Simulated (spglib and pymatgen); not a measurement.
## LuVO$_{4}$: one structure

LuVO4: tetragonal, a = 6.9744 Å, b = 6.9744 Å, c = 6.2086 Å, α = 90.00°, β = 90.00°, γ = 90.00°.

Problem. Give the spacings of the planes (0 -2 3) and (332) and the angle between them.

Solution. d(0 -2 3) = 1.780 Å, d(332) = 1.453 Å, angle between normals 85.2°; both lie in the zone [-13 9 6].

Problem. Compute d for (3 -1 0) and (101) and their interplanar angle.

Solution. d(3 -1 0) = 2.205 Å, d(101) = 4.637 Å, angle between normals 50.9°; both lie in the zone [-1 -3 1].

Problem. Compute d for (-2 0 3) and (-1 2 1) and their interplanar angle.

Solution. d(-2 0 3) = 1.780 Å, d(-1 2 1) = 2.787 Å, angle between normals 53.8°; both lie in the zone [-6 -1 -4].

Structure: Materials Project mp-18993, relaxed with DFT. Worked out with spglib and pymatgen to 0.01 Å.
